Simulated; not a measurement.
# A ZnS/MgS heterostructure: alignment and tunnelling, part 2 of 4

Is the second crystal in ZnS/MgS a barrier for electrons, for holes, or both? The lead is ZnS zinc blende(111) and the layer set into it MgS zinc blende(111), on a common net of side 3.942 Å (+2.3 % and -2.2 % against typed lattice constants near PBE's). Layer spacings come from each crystal relaxed along the normal on that net, and the joins take the mean spacing. The first steps treat the bulk crystals alone. r2SCAN has lattice constants of its own, so the true strain differs.

r2SCAN DFT, plane waves, PAW files (the session's first sound run).

So far. Step 3 (Band edges, strain 0.0229, crystal ZnS zinc blende(111)): The searched edges give 2.28 eV, as on the mesh.

## 4. Relaxing along the normal, strain -0.022, crystal MgS zinc blende(111)

System of this step: MgS. It takes space group R3m (No. 160, trigonal). Conventional cell: a = 3.942 Å, b = 3.942 Å, c = 10.024 Å, α = 90.00°, β = 90.00°, γ = 120.00°. Mg has 4 S at 2.42 to 2.51 Å nearest. Nearest to S lie 4 Mg at 2.42 to 2.51 Å. Farther neighbours and most contacts between anions are not listed.

The crystal is held to the common net and relaxed along the normal.

Contents of input.yaml:

```yaml
crystal:
  lattice:
    - [3.942, 0.0, 0.0]
    - [-1.971, 3.4138721417, 0.0]
    - [0.0, 0.0, 10.0244503291]
  atoms:
    - { symbol: Mg, position: [0.0, 0.0, 0.0] }
    - { symbol: S, position: [0.0, 0.0, 0.25] }
    - { symbol: Mg, position: [0.3333333333, 0.6666666667, 0.3333333333] }
    - { symbol: S, position: [0.3333333333, 0.6666666667, 0.5833333333] }
    - { symbol: Mg, position: [0.6666666667, 0.3333333333, 0.6666666667] }
    - { symbol: S, position: [0.6666666667, 0.3333333333, 0.9166666667] }
kpoints:
  mp_grid: { grid: [8, 8, 4] }
scf:
  occupations: { method: fixed }
  max_iter: 120
hamiltonian:
  xc: r2scan
output: {}
relax:
  f_tol: 0.01
  max_steps: 40
  cell: { fix: [a, b, angles] }
```

On the command line:

```console
$ dft run input.yaml --threads 4 --pin off --max-ram 8192MiB --backend cpu --events-out ev --progress --plain --runs-dir out
```

Numbers of over 12 decimals in the logs are rounded to 6 here.

Log:

```text
[...]
Crystal: 6 atoms, lattice volume = 134.904 Å³
Basis set: ecut = 500 eV, 3427 PW (Γ), exchange–correlation on 120×120×300 points (64 copies of the dense FFT grid, shifted against one another)
Bands: 30, of which v1, the nominal top of the filled ones, is band 24 counted from 1 (23 counted from 0)
Symmetry: 18 space group operations
[...]
k-points: 35 of 256 (time reversal used)
[...]
SCF iter   1: F=—  HF=-8506.412393 eV  |F-HF|=—  |Δ(HF+E_count)|=         —  Δρ=6.06e-3  dr2=1.90e-2  dr2_τ=2.16e-2  ethr=1.77e-3  ⟨swp⟩=4.8  Hψ=3882  notcnv=0  defer=116
[...]
SCF iter   6: F=-8506.494575 eV  HF=-8506.494575 eV  |F-HF|=2.93e-8  |Δ(HF+E_count)|=   3.11e-7  Δρ=5.29e-6  dr2=3.61e-8  dr2_τ=2.06e-9  ethr=2.08e-10  ⟨swp⟩=4.9  Hψ=3579  notcnv=0
SCF 1 converged in 6 iterations: F = -8506.494575 eV  dr2 = 3.61e-8
[...]
relax step   1: F+E_penalty+E_count = -8506.49457531 eV  Δ(F+E_penalty+E_count) = +0.000e0 eV  max|allowed force component| = 2.433e-1 eV/Å  Δτ_max = 0.0000 Å  P = +0.668 GPa  Ω = 134.904 Å³  fix = [a, b, alpha, beta, gamma]  reactions: a +2.011, b +2.011 GPa  (6 SCF iters, dr2 threshold 1.00e-7 eV, accepted)
Crystal: 6 atoms, lattice volume = 133.732 Å³
Basis set: ecut = 500 eV, 3355 PW (Γ), exchange–correlation on 120×120×300 points (64 copies of the dense FFT grid, shifted against one another)
[...]
SCF iter   5: F=-8506.512689 eV  HF=-8506.512689 eV  |F-HF|=1.14e-8  |Δ(HF+E_count)|=   3.56e-7  Δρ=4.87e-6  dr2=2.59e-8  dr2_τ=1.64e-9  ethr=1.25e-9  ⟨swp⟩=4.0  Hψ=3535  notcnv=0
SCF 2 converged in 5 iterations: F = -8506.512689 eV  dr2 = 2.59e-8
relax step   2: F+E_penalty+E_count = -8506.51268927 eV  Δ(F+E_penalty+E_count) = -1.811e-2 eV  max|allowed force component| = 1.244e-1 eV/Å  Δτ_max = 0.0072 Å  P = +1.129 GPa  Ω = 133.732 Å³  energy of the carried Pulay correction = +1.739e-4 eV  fix = [a, b, alpha, beta, gamma]  reactions: a +2.031, b +2.031 GPa  (5 SCF iters, dr2 threshold 6.00e-7 eV, accepted)
Crystal: 6 atoms, lattice volume = 133.377 Å³
[...]
SCF iter   5: F=-8506.516856 eV  HF=-8506.516856 eV  |F-HF|=2.43e-8  |Δ(HF+E_count)|=   4.88e-7  Δρ=4.03e-6  dr2=1.98e-8  dr2_τ=9.79e-10  ethr=1.25e-9  ⟨swp⟩=4.0  Hψ=3286  notcnv=0
SCF 3 converged in 5 iterations: F = -8506.516856 eV  dr2 = 1.98e-8
relax step   3: F+E_penalty+E_count = -8506.51685626 eV  Δ(F+E_penalty+E_count) = -4.167e-3 eV  max|allowed force component| = 9.738e-3 eV/Å  Δτ_max = 0.0101 Å  P = +1.252 GPa  Ω = 133.377 Å³  energy of the carried Pulay correction = +2.270e-4 eV  fix = [a, b, alpha, beta, gamma]  reactions: a +1.804, b +1.804 GPa  (5 SCF iters, dr2 threshold 6.00e-7 eV, accepted)
[...]
relax step   4: F+E_penalty+E_count = -8506.51690229 eV  Δ(F+E_penalty+E_count) = -4.603e-5 eV  max|allowed force component| = 3.581e-4 eV/Å  Δτ_max = 0.0003 Å  P = +1.186 GPa  Ω = 133.515 Å³  energy of the carried Pulay correction = +2.062e-4 eV  fix = [a, b, alpha, beta, gamma]  reactions: a +1.784, b +1.784 GPa  (4 SCF iters, dr2 threshold 5.51e-8 eV, accepted)
[...]
SCF iter   4: F=-8506.516700 eV  HF=-8506.516700 eV  |F-HF|=3.46e-11  |Δ(HF+E_count)|=  2.84e-10  Δρ=1.70e-7  dr2=2.95e-11  dr2_τ=5.74e-12  ethr=1.00e-12  ⟨swp⟩=4.5  Hψ=3763  notcnv=0
SCF 5 converged in 4 iterations: F = -8506.516700 eV  dr2 = 2.95e-11
relax step   5: F+E_penalty+E_count = -8506.51670035 eV  Δ(F+E_penalty+E_count) = +2.019e-4 eV  max|allowed force component| = 3.732e-4 eV/Å  Δτ_max = 0.0000 Å  P = +1.186 GPa  Ω = 133.515 Å³  fix = [a, b, alpha, beta, gamma]  reactions: a +1.784, b +1.784 GPa  stress off target by 9.58e-3 GPa on what of the cell is left free  SCF on the basis re-selected at this cell (its energy is not comparable with the rows above)  (4 SCF iters)
[...]
SCF converged after 4 iterations
Free energy (F): -8506.516700 eV
[...]
Internal energy: -8506.516700 eV  (E = F + TS)
E sigma→0 (E₀):  -8506.516700 eV
Fermi energy:    3.060758 eV
[...]
--- Forces (eV/Å), atoms counted from 1 ---
  atom   1  Mg     0.00000000     0.00000000     0.00028640
  atom   2  S      0.00000000    -0.00000000    -0.00045999
  atom   3  Mg    -0.00000000     0.00000000     0.00028640
  atom   4  S      0.00000000    -0.00000000    -0.00045999
  atom   5  Mg    -0.00000000     0.00000000     0.00028640
  atom   6  S      0.00000000    -0.00000000    -0.00045999
  max |Σ_I F_I| component: 5.21e-4 eV/Å
--- Stress (GPa, compression-positive) ---
        1.783516       0.000000       0.000000
        0.000000       1.783516       0.000000
       -0.000000       0.000000      -0.009581
  P = ⅓ Tr σ = 1.1858 GPa (11.858 kbar)
--- Relaxed structure (4 steps of the walk, 4 accepted, 1 SCFs on fresh bases) ---
[...]
cell:  # Å, volume = 133.5153 Å³
    - [3.942000, 0, 0]
    - [-1.971000, 3.413872, 0]
    - [0, 0, 9.921265]
  atoms:
    - { symbol: Mg, position: [0, 0, 0.00169961] }
    - { symbol: S, position: [0, 0, 0.248300] }
    - { symbol: Mg, position: [0.333333, 0.666667, 0.335033] }
    - { symbol: S, position: [0.333333, 0.666667, 0.581634] }
    - { symbol: Mg, position: [0.666667, 0.333333, 0.668366] }
    - { symbol: S, position: [0.666667, 0.333333, 0.914967] }
```

It took 56 s on 4 threads of Arm Neoverse N1, shared host; peak memory 0.67 GiB.

Step by step:

```tsv
step	energy less that of the first step (eV)	largest force component (eV/Å)	pressure (GPa)	volume (Å³)
1	0.0000	0.2433	0.67	134.90
2	-0.0181	0.1244	1.13	133.73
3	-0.0223	0.0097	1.25	133.38
4	-0.0223	0.0004	1.19	133.52
5*	-0.0221	0.0004	1.19	133.52
```

Relaxation steps marked * repeat the geometry before them on a plane-wave basis chosen anew for their cell, so energy and pressure can jump there.

The run keeps the 18 symmetry operations that it works with, so distortions that break them were not tested.

```tsv
conventional cell, symmetrised	before	after	change
a (Å)	3.942	3.942	-0.0 %
b (Å)	3.942	3.942	-0.0 %
c (Å)	10.024	9.921	-1.0 %
volume (Å³/atom)	22.48	22.25	-1.0 %
```

The atoms that moved most (Å, as changes of fractional coordinates times the final cell):

```tsv
atom	dx	dy	dz	length
S6	0.000	0.000	-0.017	0.017
Mg1	0.000	0.000	0.017	0.017
Mg3	0.000	0.000	0.017	0.017
S2	0.000	0.000	-0.017	0.017
S4	0.000	0.000	-0.017	0.017
Mg5	0.000	0.000	0.017	0.017
```

The relaxed structure:

```xyz
6
Lattice="3.9420 0.0000 0.0000 -1.9710 3.4139 0.0000 0.0000 0.0000 9.9213" Properties=species:S:1:pos:R:3 pbc="T T T"
Mg    0.0000    0.0000    0.0169
S     0.0000    0.0000    2.4635
Mg    0.0000    2.2759    3.3240
S     0.0000    2.2759    5.7705
Mg    1.9710    1.1380    6.6310
S     1.9710    1.1380    9.0776
```

Numbers from this step:

```yaml
free_energy: -8506.5167 eV
fermi_energy: 3.061 eV
pressure: 1.186 GPa
```

The relaxation ends with a largest force component of 3.7e-4 eV/Å.

## 5. Band edges, strain -0.022, crystal MgS zinc blende(111)

The band edges of the next crystal.

Contents of input.yaml:

```yaml
crystal:
  lattice:
    - [3.942, 0.0, 0.0]
    - [-1.971, 3.4138721417, 0.0]
    - [0.0, 0.0, 9.921264955]
  atoms:
    - { symbol: Mg, position: [0.0, 0.0, 0.0016996149] }
    - { symbol: S, position: [0.0, 0.0, 0.2483003851] }
    - { symbol: Mg, position: [0.3333333333, 0.6666666667, 0.3350329482] }
    - { symbol: S, position: [0.3333333333, 0.6666666667, 0.5816337184] }
    - { symbol: Mg, position: [0.6666666667, 0.3333333333, 0.6683662816] }
    - { symbol: S, position: [0.6666666667, 0.3333333333, 0.9149670518] }
kpoints:
  mp_grid: { grid: [8, 8, 4] }
  band_path: { path: [VBM, CBM], npoints: 24 }
scf:
  occupations: { method: fixed }
  max_iter: 120
hamiltonian:
  xc: r2scan
output:
  eigenvalues: true
checkpoint:
  write: MgS.run
  compress: false
  write_wavefunctions: false
```

Log:

```text
[...]
Crystal: 6 atoms, lattice volume = 133.515 Å³
Basis set: ecut = 500 eV, 3355 PW (Γ), exchange–correlation on 120×120×300 points (64 copies of the dense FFT grid, shifted against one another)
Bands: 30, of which v1, the nominal top of the filled ones, is band 24 counted from 1 (23 counted from 0)
Symmetry: 18 space group operations
[...]
k-points: 35 of 256 (time reversal used)
[...]
SCF iter   1: F=—  HF=-8506.432632 eV  |F-HF|=—  |Δ(HF+E_count)|=         —  Δρ=6.08e-3  dr2=1.88e-2  dr2_τ=2.21e-2  ethr=1.77e-3  ⟨swp⟩=4.7  Hψ=3935  notcnv=0  defer=116
[...]
SCF iter   6: F=-8506.516700 eV  HF=-8506.516700 eV  |F-HF|=2.97e-8  |Δ(HF+E_count)|=   3.06e-7  Δρ=5.33e-6  dr2=3.68e-8  dr2_τ=1.98e-9  ethr=2.08e-10  ⟨swp⟩=9.7  Hψ=4350  notcnv=0
SCF 1 converged in 6 iterations: F = -8506.516700 eV  dr2 = 3.68e-8
[...]
SCF converged after 6 iterations
Free energy (F): -8506.516700 eV
[...]
Internal energy: -8506.516700 eV  (E = F + TS)
E sigma→0 (E₀):  -8506.516700 eV
Fermi energy:    3.060786 eV
[...]
--- Band table (eV; the first three rows and the last of 35) ---
  k-point 0: bands = [... 20 lower, 2.8295, 2.8854, 3.0608, 3.0608, 7.2316, 9.0178, 9.0178, 11.3977, ... 2 higher]
  k-point 1: bands = [... 20 lower, 2.9025, 2.9025, 3.0385, 3.0385, 7.5625, 8.8233, 9.0176, 11.3220, ... 2 higher]
  k-point 2: bands = [... 20 lower, 2.9794, 2.9794, 2.9794, 2.9794, 8.2586, 8.2586, 9.0011, 11.2202, ... 2 higher]
  k-point 34: bands = [... 20 lower, 1.6677, 1.9185, 1.9185, 2.2825, 8.9738, 8.9738, 9.5609, 10.1027, ... 2 higher]
```

Wall time 41 s (4 threads); peak memory 0.65 GiB.

Numbers from this step:

* gap on the k-mesh: 4.171 eV
* gap on path: 4.171 eV, by band count; negative where bands overlap

Levels at VBM (eV): -2.70, -2.70, -0.23, -0.23, -0.23, -0.23, -0.18, 0.00, 0.00, 4.17, 5.96, 5.96.

The searched edges give 4.17 eV, as on the mesh.

## 6. T(E) of the stack, stack ZnS 12 / MgS 2, barrier thickness 3.25 Å

This step: r2SCAN DFT, plane waves, PAW files; ballistic transmission by layer matching, the first crystal as both leads.

System of this step: ZnS (12) / MgS (2). The cell holds 14 atoms: 7 S, 6 Zn and 1 Mg. Cell: a = 3.942 Å, b = 3.942 Å, c = 21.718 Å, α = 95.2°, β = 84.8°, γ = 120.0°. Regions: 0: ZnS, 12 atoms (6 S and 6 Zn); 1: MgS, 2 atoms (1 S and 1 Mg). The structure's axis is c.

The layer is set into the first crystal, whose middle serves as both leads. T(E) is solved over a window about the lead's gap, at the wavevectors (0, 0).

Contents of input.yaml:

```yaml
crystal:
  lattice:
    - [3.942, 0.0, 0.0]
    - [-1.971, 3.4138721417, 0.0]
    - [1.971, -1.1379573806, 21.5985029697]
  atoms:
    - { symbol: S, position: [0.0, 0.0, 0.0] }
    - { symbol: Zn, position: [0.3223998541, 0.6776001459, 0.0328004376] }
    - { symbol: S, position: [0.2862842529, 0.7137157471, 0.1411472412] }
    - { symbol: Zn, position: [0.6086841071, 0.3913158929, 0.1739476788] }
    - { symbol: S, position: [0.5725685059, 0.4274314941, 0.2822944824] }
    - { symbol: Zn, position: [-0.10503164, 0.10503164, 0.3150949201] }
    - { symbol: S, position: [-0.1411472412, 0.1411472412, 0.4234417236] }
    - { symbol: Zn, position: [0.1812526129, 0.8187473871, 0.4562421613] }
    - { symbol: S, position: [0.1451370117, 0.8548629883, 0.5645889649] }
    - { symbol: Zn, position: [0.4675368658, 0.5324631342, 0.5973894025] }
    - { symbol: S, position: [0.4314212646, 0.5685787354, 0.7057362061] }
    - { symbol: Zn, position: [-0.2461788812, 0.2461788812, 0.7385366437] }
    - { symbol: S, position: [-0.2831160117, 0.2831160117, 0.8493480352] }
    - { symbol: Mg, position: [0.0369371305, 0.9630628695, 0.8891886085] }
kpoints:
  mp_grid: { grid: [8, 8, 1] }
scf:
  occupations: { method: fixed }
  max_iter: 120
hamiltonian:
  xc: r2scan
output:
  eigenvalues: true
  transmission:
    leads: [[5, 7]]
    kpoints: [[0.0, 0.0]]
    e_range: [-1.5, 4.3]
    de: 0.07
  write_potential: true
  write_density: true
  volumetric_format: npy
```

Log:

```text
Warning: crystal.symmetry: narrowed to the stabiliser of the k-point mesh — unitary ops 6 → 2; excluded 4 operations that carry a point of the 8×8×1 mesh (shift [0, 0, 0]) off the mesh (the run samples exactly the mesh kpoints.mp_grid names, as under crystal.symmetry.detect: false, and its converged state has the mesh's symmetry, not the crystal's; ε∞, the Born charges and the force constants of a linear response (`dielectric:` by the response, `phonons.method: dfpt`) are averaged over those of the crystal's operations that the state keeps within a tolerance, where `mesh_tensors`, `unaveraged_element` or `gamma_mean_max_change_ev_ang2` stands beside them; [rest of the remark cut]
[...]
Crystal: 14 atoms, lattice volume = 290.662 Å³
Basis set: ecut = 500 eV, 7327 PW (Γ), exchange–correlation on 120×120×640 points (64 copies of the dense FFT grid, shifted against one another)
Bands: 76, of which v1, the nominal top of the filled ones, is band 62 counted from 1 (61 counted from 0)
Symmetry: 2 space group operations
k-points: 21 of 64 (time reversal used)
[...]
SCF iter   1: F=—  HF=-28235.885192 eV  |F-HF|=—  |Δ(HF+E_count)|=         —  Δρ=1.42e-2  dr2=2.87e-1  dr2_τ=4.10e-2  ethr=1.77e-3  ⟨swp⟩=4.7  Hψ=5144  notcnv=0  defer=202
[...]
SCF iter   9: F=-28235.890955 eV  HF=-28235.890955 eV  |F-HF|=6.49e-9  |Δ(HF+E_count)|=   8.17e-8  Δρ=2.42e-6  dr2=1.63e-8  dr2_τ=7.09e-10  ethr=8.06e-11  ⟨swp⟩=15.4  Hψ=7997  notcnv=0
SCF 1 converged in 9 iterations: F = -28235.890955 eV  dr2 = 1.63e-8
[...]
transmission: 5 of 30 steps passed
transmission: 9 of 30 steps passed
[...]
transmission: 30 of 30 steps passed
SCF converged after 9 iterations
Free energy (F): -28235.890955 eV
[...]
Internal energy: -28235.890955 eV  (E = F + TS)
E sigma→0 (E₀):  -28235.890955 eV
Fermi energy:    4.846775 eV
[...]
--- Band table (eV; the first three rows and the last of 21) ---
  k-point 0: bands = [... 58 lower, 4.5302, 4.6849, 4.6849, 4.8468, 7.2831, 8.0262, 8.0742, 8.1702, ... 10 higher]
  k-point 1: bands = [... 58 lower, 4.3069, 4.4486, 4.5609, 4.7344, 8.0622, 8.5989, 8.6603, 8.8265, ... 10 higher]
  k-point 2: bands = [... 58 lower, 4.0705, 4.1228, 4.2997, 4.3957, 8.9254, 8.9584, 9.2172, 9.3419, ... 10 higher]
  k-point 20: bands = [... 58 lower, 3.7937, 3.8209, 3.9131, 3.9268, 8.4802, 8.8104, 8.8719, 8.9090, ... 10 higher]
--- Transmission ---
  basis      : 139 plane waves across, 30 finite elements along
  points     : 1, as listed
  energies   : 83 from -1.500000 to 4.240000 eV about the Fermi level, 0.070000 eV apart; the leads are filled to 1.218175 eV, and channels, transmission and decay are at 1.230000 eV
  crystal 0  : S1Zn1, at the sites [5, 7], period 3.0486 Å, over 18.29 Å; its Hamiltonian steps by up to 10.0 meV
    offset         : up to 0.0000 Å between an atom of the period and one for which it stands
    channels       : 0.000000e0 a spin
    conductance    : none, the energies end too early or step too widely for 300 K: set another output.transmission.e_range or a lower de, or, where they end at an eighth of basis.ecutwfc, a higher one
    slowest decay  : 0.1662 /Å at (0.0000, 0.0000)
  junction   : crystal 0 to crystal 0, 8.33 to 26.88 Å
    transmission   : 0.000000e0 a spin
[...]
```

The job ended after 72 s (4 threads; peak memory 1.5 GiB; 4.1 min of CPU time).

A gap read on the k-mesh alone can miss the band edges.

This step gave:

```yaml
free_energy: -28235.8910 eV
fermi_energy: 4.847 eV
gap_on_the_k_mesh: 2.436 eV
potential_step_in_the_lower_lead: 10 meV
slowest_decay_in_the_lead_at_its_filling_level: 0.1662 Å⁻¹
```

One spin. The transmission, mean over the listed wavevectors by energy, zero at the highest filled level on the SCF mesh:

```tsv
energy (eV)	transmission, mean over the listed wavevectors
-1.50	0.760
-1.29	0.763
-1.08	0.762
-0.94	2.06
-0.73	1.50
-0.52	1.17
-0.31	0.897
-0.10	0.599
-0.03	0.524
0.11	0
0.25	0
0.46	0
0.67	0
0.88	0
1.09	0
1.30	0
1.44	0
1.65	0
1.86	0
2.07	0
2.28	0
2.49	0.850
2.63	0.932
2.84	0.962
3.05	0.971
3.26	0.935
3.47	0.741
3.68	0
3.82	0
4.03	0
4.24	0
```

Lower lead, k parallel (0, 0); values up to 1.5 1/Å, a degenerate pair printed once or twice; energies at which all values exceed this have no row. The Im kz of the slowest decaying states by energy, zero at the highest filled level on the SCF mesh:

```tsv
energy (eV)	decay 1 (Å⁻¹)	decay 2 (Å⁻¹)	decay 3 (Å⁻¹)	decay 4 (Å⁻¹)
-1.5000	0.468	1.33	1.34	1.45
-1.2200	0.296	1.30	1.38	1.41
-1.0100	1.28	1.38	1.41	-
-0.7300	1.25	1.34	1.48	-
-0.5200	1.22	1.32	-	-
-0.2400	1.18	1.29	-	-
-0.0300	0.188	1.15	1.27	-
0.2500	0.0782	0.346	1.11	1.24
0.5300	0.126	0.429	1.06	1.22
0.7400	0.146	0.471	1.02	1.20
1.0200	0.162	0.513	0.968	1.17
1.2300	0.166	0.536	0.536	0.923
1.5100	0.164	0.559	0.559	0.860
1.7200	0.155	0.571	0.809	1.11
2.0000	0.130	0.582	0.736	1.09
2.2800	0.0760	0.589	0.656	1.06
2.4900	0.588	0.591	1.04	-
2.7700	0.480	0.590	1.01	-
2.9800	0.375	0.588	0.588	0.991
3.2600	0.0918	0.582	0.962	-
3.4700	0.575	0.939	0.939	1.44
3.7500	0.170	0.564	0.908	1.37
4.0300	0.239	0.549	0.875	1.32
```

Lower lead, k parallel (0, 0). Re kz of states that move upwards against energy, zero at the highest filled level on the SCF mesh:

```tsv
energy (eV)	channel 1 (Å⁻¹)	channel 2 (Å⁻¹)	channel 3 (Å⁻¹)
-1.50	-0.348	-	-
-1.29	-0.315	-	-
-1.08	-0.283	-	-
-0.94	-0.778	-0.778	-0.260
-0.73	-0.588	-0.588	-0.226
-0.52	-0.436	-0.436	-0.189
-0.31	-0.277	-0.277	-0.149
-0.10	-0.101	-	-
-0.03	-0.0813	-	-
0.11	-	-	-
0.25	-	-	-
0.46	-	-	-
0.67	-	-	-
0.88	-	-	-
1.09	-	-	-
1.30	-	-	-
1.44	-	-	-
1.65	-	-	-
1.86	-	-	-
2.07	-	-	-
2.28	-	-	-
2.49	0.0761	-	-
2.63	0.124	-	-
2.84	0.182	-	-
3.05	0.238	-	-
3.26	0.301	-	-
3.47	-0.681	0.389	-
3.68	-	-	-
3.82	-	-	-
4.03	-	-	-
4.24	-	-	-
```

At the listed wavevectors the lead's channels close after +0.04 eV and open again at +2.42 eV (grid energies). At +2.62 eV, 0.2 eV over the upper of these grid energies, the mean transmission is 0.93, and at -0.16 eV it is 0.70. In the worse lead the potential repeats within 10 meV, which the program lets pass.

(Part 2 of 4 ends here.)

[Logs are printed without paths, hosts, clocks, repeated set-up lines and the standing remarks that a program may print on its own settings, such as how far it seeks lower states.]

[Hosts, paths, dates, database ids (printed as entryN), source tags and the programs' standing remarks are cut or masked in the printed files.]
